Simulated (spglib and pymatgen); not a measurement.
Space group Pnnm (No. 58); a = 8.048 Å, b = 8.243 Å, c = 6.602 Å, α = 90.00°, β = 90.00°, γ = 90.00°

```csv
atom,site,symmetry,x,y,z
Na,4g,..m,0.2407,0.2489,0.5000
Na,4f,..2,0.0000,0.5000,0.2442
Li,8h,1,0.4858,0.3504,0.2453
Li,4g,..m,0.2640,0.4071,0.0000
Co,4g,..m,0.2245,0.1176,0.0000
O,4g,..m,0.4378,0.2206,0.0000
O,8h,1,0.1966,0.0153,0.2472
O,4g,..m,0.0460,0.2744,0.0000
```

Problem. List the strongest reflections for Cu Kα radiation (λ = 1.54184 Å).

Solution. Simulated powder pattern, Cu Kα, λ = 1.54184 Å (kinematic, ideal powder, no thermal factors, no anomalous dispersion; the 30 strongest lines at most, above 1 %, up to 2θ = 90°):

```
2θ (°)  I/Imax (%)    hkl
------  ----------  -----
17.21           97  (011)
20.46           77  (111)
22.09           46  (200)
24.26           99  (120)
27.01           31  (002)
28.14           56  (211)
34.82          100  (022)
35.16           47  (202)
35.18           48  (310)
35.38           13  (031)
36.62           46  (122)
37.16           76  (131)
40.11           19  (320)
42.11           12  (231)
42.52           10  (013)
44.35          9.9  (132)
45.06           36  (400)
49.02           13  (322)
49.45           60  (331)
52.34           10  (042)
52.47           13  (421)
54.63           23  (133)
55.37           31  (332)
55.69           38  (004)
57.48           15  (242)
61.62           12  (124)
64.41           24  (333)
74.33           13  (404)
74.86           11  (062)
76.69           11  (602)
```

Coordinates from mp-504854 of the Materials Project (computed, not measured). Analysis: spglib and pymatgen, 0.01 Å.
